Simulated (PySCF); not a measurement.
Gas-phase reaction: 3 SiH2F + 3 C3H5 (allyl) + 4 SiH4 ⇌ 3 (CH3)3SiF + i-Si4H10

Method: PySCF energies plus ideal-gas RRHO corrections (1 bar). S°(298 K) at PBE0/def2-TZVP differs from the NASA 1993 table for C3H5 (allyl) (-17 J/mol/K); whether the harmonic model or the table's entry is off was not settled. † marks an energy on the PBE0/def2-TZVP geometry and frequencies; other levels use their own. MP2 and CCSD(T) freeze the core. 6-31G* has spherical d functions here. Open shells (unrestricted): SiH2F (multiplicity 2), C3H5 (allyl) (multiplicity 2); the rest are closed-shell singlets. SiH2F: computed as isolated molecules; such fragments, hydroxides, amides, oligomers or adducts are transient or little studied in the gas. MP2 isn't extrapolated to the basis-set limit; its ΔH°(298 K) is -1658.8 kJ in def2-SVP and -1748.9 kJ in def2-TZVPP. CCSD(T) isn't extrapolated to the basis-set limit. The harmonic model lacks anharmonicity and excited electronic states, which grow with temperature; levels with a mode under 35 cm⁻¹ are left out. Internal rotation in (CH3)3SiF, i-Si4H10 is treated as a harmonic vibration of one conformer, which makes the entropy rough. Warning, spin contamination: C3H5 (allyl) (CCSD(T)/def2-SVP†, HF/6-31G*, HF/def2-TZVP†, MP2/def2-SVP†).

| level | ΔE electronic, kJ | ΔH°(298 K), kJ | ΔS°(298 K), J/K | ΔG°(800 K), kJ |
|---|---|---|---|---|
| BLYP/def2-TZVP† | -1480 | -1363 | -874 | -681 |
| CCSD(T)/def2-SVP† | -1634 | -1517 | -874 | -836 |
| HF/6-31G* | -1318 | -1189 | -887 | -494 |
| HF/def2-TZVP† | -1244 | -1127 | -874 | -445 |
| M06-2X/def2-TZVP† | -1755 | -1638 | -874 | -956 |
| MP2/def2-SVP† | -1776 | -1659 | -874 | -977 |
| PBE/def2-TZVP† | -1685 | -1568 | -874 | -886 |
| PBE0/def2-SVP† | -1747 | -1630 | -874 | -948 |
| PBE0/def2-TZVP | -1729 | -1612 | -874 | -930 |
| LDA/def2-TZVP† | -1964 | -1847 | -874 | -1165 |
| ωB97M-V/def2-TZVP† | -1781 | -1664 | -874 | -982 |
ΔH° is lowest at LDA/def2-TZVP† and highest at HF/def2-TZVP†. No reference value is set beside these.
